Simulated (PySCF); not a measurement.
Gas-phase reaction: GaH₃.NH₃ + 3 C₃H₄ (allene) = Ga(CH₃)₃.NH₃ + 3 C₂H₂ (acetylene)

Energies from PySCF (xtb for GFN2), thermal terms from the rigid-rotor harmonic-oscillator model, ideal gas at 1 bar. † marks an energy on the PBE0/def2-TZVP geometry and frequencies; other levels use their own. CCSD(T) freezes the core. 6-31G* has spherical d functions here. All species are closed-shell singlets. B3LYP is the form with VWN-RPA correlation. Ga: all electrons, no relativistic terms. Adducts (GaH₃.NH₃, Ga(CH₃)₃.NH₃) have no counterpoise correction, and HF, PBE, BLYP, B3LYP and PBE0 lack dispersion. GaH₃.NH₃: computed as isolated molecules; such fragments, hydroxides, amides, oligomers or adducts are transient or little studied in the gas. CCSD(T) isn't extrapolated to the basis-set limit. The harmonic model lacks anharmonicity and excited electronic states, which grow with temperature; levels with a mode under 35 cm⁻¹ are left out. Soft modes under 120 cm⁻¹ make the harmonic entropy rough for GaH₃.NH₃, Ga(CH₃)₃.NH₃.

| level | ΔE electronic, kJ | ΔH°(298 K), kJ | ΔS°(298 K), J/K | ΔG°(2500 K), kJ |
|---|---|---|---|---|
| B3LYP/6-31G* | 86 | 98 | 22 | -33 |
| CCSD(T)/def2-SVP† | 4 | 17 | 14 | -89 |
| GFN2-xTB | 126 | 144 | 26 | 13 |
| HF/6-31G* | 26 | 40 | 8 | -48 |
| PBE0/def2-SVP† | 73 | 86 | 14 | -19 |
| LDA/def2-TZVP† | 89 | 102 | 14 | -3 |
| ωB97M-V/def2-TZVP† | 3 | 16 | 14 | -89 |
| ωB97X-V/def2-TZVP† | 9 | 22 | 14 | -83 |
ΔH° is lowest at ωB97M-V/def2-TZVP† and highest at GFN2-xTB. No reference value is set beside these.
